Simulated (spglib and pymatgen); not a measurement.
```cif
data_Bi8Co4Mn4O24
_chemical_formula_sum 'Mn4 Co4 Bi8 O24'
_space_group_name_H-M_alt 'C2'
_space_group_IT_number 5
_space_group_name_Hall 'C 2y'
_cell_length_a 9.64878
_cell_length_b 5.52015
_cell_length_c 9.73910
_cell_angle_alpha 90.000
_cell_angle_beta 108.262
_cell_angle_gamma 90.000
loop_
_space_group_symop_operation_xyz
  'x, y, z'
  '-x, y, -z'
  'x+1/2, y+1/2, z'
  '-x+1/2, y+1/2, -z'
loop_
_atom_site_label
_atom_site_type_symbol
_atom_site_symmetry_multiplicity
_atom_site_Wyckoff_symbol
_atom_site_fract_x
_atom_site_fract_y
_atom_site_fract_z
_atom_site_occupancy
Mn1 Mn 4 c 0.24750 0.49390 0.25040 1
Co1 Co 2 a 0.00000 0.00030 0.00000 1
Co2 Co 2 b 0.50000 0.98540 0.50000 1
Bi1 Bi 4 c 0.36610 0.95740 0.12360 1
Bi2 Bi 4 c 0.13380 0.02320 0.37580 1
O1 O 4 c 0.15740 0.77970 0.13450 1
O2 O 4 c 0.33910 0.21120 0.36890 1
O3 O 4 c 0.14960 0.27920 0.09190 1
O4 O 4 c 0.09350 0.04890 0.83170 1
O5 O 4 c 0.15590 0.21060 0.59070 1
O6 O 4 c 0.08660 0.43810 0.32990 1
```

### Question
Treat the ions as point charges Mn +4, Co +2, Bi +3, O -2: what are the Madelung potentials and the lattice sum per formula unit?

### Answer
Ewald energy -338.91 eV per MnCo(BiO3)2 (-32700 kJ/mol). Potentials: Mn (4c) -44.70 V, Co (2a) -27.57 V, Co (2b) -27.65 V, Bi (4c at 0.366, 0.957, 0.124) -28.83 V, Bi (4c at 0.134, 0.023, 0.376) -28.94 V, O (4c at 0.157, 0.780, 0.135) 22.76 V, O (4c at 0.339, 0.211, 0.369) 22.57 V, O (4c at 0.150, 0.279, 0.092) 22.55 V, O (4c at 0.094, 0.049, 0.832) 22.48 V, O (4c at 0.156, 0.211, 0.591) 22.45 V, O (4c at 0.087, 0.438, 0.330) 22.43 V (zero of potential: the cell average). This is the point-charge term alone, without repulsion, polarisation or covalency.

The structure is the DFT-relaxed one (GGA, GGA+U or r2SCAN) of Materials Project entry mp-545769. By spglib and pymatgen, symprec 0.01 Å.
